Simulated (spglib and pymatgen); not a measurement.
## CeCoGe2: one structure

CeCoGe2: orthorhombic, a = 4.1680 Å, b = 16.6080 Å, c = 4.1564 Å, α = 90.00°, β = 90.00°, γ = 90.00°.

Problem. Compute d for (1 2 -2) and (211) and their interplanar angle.

Solution. d(1 2 -2) = 1.815 Å, d(211) = 1.851 Å, angle between normals 88.7°; both lie in the zone [4 -5 -3].

Problem. Compute d for (232) and (1 -1 1) and their interplanar angle.

Solution. d(232) = 1.422 Å, d(1 -1 1) = 2.898 Å, angle between normals 24.9°; both lie in the zone [1 0 -1].

Problem. Compute d for (0 3 -1) and (201) and their interplanar angle.

Solution. d(0 3 -1) = 3.324 Å, d(201) = 1.863 Å, angle between normals 111.0°; both lie in the zone [3 -2 -6].

The structure is the DFT-relaxed one (GGA, GGA+U or r2SCAN) of Materials Project entry mp-1079178. Analysis: spglib and pymatgen, 0.01 Å.
